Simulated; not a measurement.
Worked example: self-consistent single point of a (110) slab of Cr (cut from a parent of space group no. 229; 5 atoms in the cell) in the unnamed code.

Level of theory: PBE (plane waves, PAW; the unnamed code).

```
Cr
1.0
    2.48667     0.00000     0.00000
   -3.31556     2.34446     0.00000
    0.00000     0.00000    22.12139
Cr
5
Direct
  0.00000   0.75000   0.31644
  0.00000   0.25000   0.40822
  0.00000   0.75000   0.50000
  0.00000   0.25000   0.59178
  0.00000   0.75000   0.68356
```
Moments meant for the start (each program seeds them in its own way; μB, in the order of the atoms Cr Cr Cr Cr Cr): 3.0 3.0 3.0 3.0 3.0.

Reference input (self-consistent single point, DFT, PBE, plane waves, default PAW files): basis.ecutwfc = 420 eV; kpoints.mp_grid.grid = 10 10 1; hamiltonian.xc = pbe; hamiltonian.pseudopotentials = {kind: paw} (the program's default PAW files); magnetization.spin_polarized = true; scf.occupations.method = fermi_dirac; scf.occupations.width = 0.1 eV. This run's input differs from it in these lines:

Input for the unnamed code:
```diff
@@ -12,3 +12,3 @@
 basis:
-  ecutwfc: 420.0
+  ecutwfc: 355.0
 kpoints:
```

Output (repeated stretches shortened):

```
SCF iter   1: F=—  HF=-16900.710041 eV  |F-HF|=—  |Δ(HF+E_count)|=         —  Δρ=2.09e-1 (↑2.09e-1 ↓9.52e-2)  dr2=3.18e1  dr2_m=2.46e1  M=1.943 μB ∫|m|=1.945 μB  β_m=0.30  ethr=3.10e-3  ⟨swp⟩=10.1  Hψ=14601  notcnv=0  defer=3
Mixer restart at iter 1: flushing history
all-band conjugate gradients solve this SCF's bands
preconditioner: auto → LDOS
spin=Collinear: LDOS preconditioning applied to the charge; magnetization (m = ρ↑ − ρ↓) channel mixes plain (no charge-response kernel on spin).
   [... lines left out ...]
SCF iter  14: F=—  HF=-16886.207835 eV  |F-HF|=—  |Δ(HF+E_count)|=  7.53e-10  Δρ=9.97e-7 (↑9.97e-7 ↓6.96e-7)  dr2=3.21e-9  dr2_m=2.93e-10  M=-0.000 μB ∫|m|=0.000 μB  β_m=0.82  ethr=2.17e-11  ⟨swp⟩=3.0  Hψ=5521  notcnv=0  defer=32
SCF iter  15: F=-16886.207835 eV  HF=-16886.207835 eV  |F-HF|=8.37e-11  |Δ(HF+E_count)|=   1.59e-9  Δρ=1.99e-7 (↑1.56e-7 ↓1.99e-7)  dr2=1.01e-10  dr2_m=2.73e-11  M=-0.000 μB ∫|m|=0.000 μB  ethr=4.59e-12  ⟨swp⟩=7.0  Hψ=12197  notcnv=0
SCF 1 converged in 15 iterations: F = -16886.207835 eV  dr2 = 1.01e-10
WARN: the starting moments were not kept: the SCF closed with an absolute magnetisation of 2.5e-5 μB, where they sum to 15 μB in size (5 sites) …
Magnetization: -0.0000 μB (35.0000 up, 35.0000 down)
   [... lines left out ...]
Absolute magnetization: 0.0000 μB (∫|ρ↑−ρ↓|, with the PAW one-centre terms)
Free energy (F): -16886.207835 eV
Fermi energy:    6.167254 eV
   [... lines left out ...]
  atom   5  Cr     0.00000000    -0.00000000    -0.64806408
--- Stress (GPa, compression-positive) ---
       -6.472459       0.015970       0.000000
        0.015970      -6.461166       0.000000
        0.000000       0.000000      -4.181907
  P = ⅓ Tr σ = -5.7052 GPa (-57.052 kbar)
  The stress holds the Pulay correction. Without it, at fixed plane waves, as pw.x and ABINIT print it: P = -7.0605 GPa
```

The run converged in 15 iterations. 

The starting cell has typed, rounded lattice constants, without a prior relaxation at this level. The slab is cut from that crystal, and its faces are unrelaxed. Its lattice was rescaled by up to half a per cent. The starting moments vanished: the run ended non-magnetic, which need not be the lowest state. The program warned that a starting moment was not kept. The cutoff lies below the one recommended for these files.

These are the values that this program gave, and no reference: magnetic slabs can end in a higher state.

Cost on one core of a shared machine: roughly 40 s.
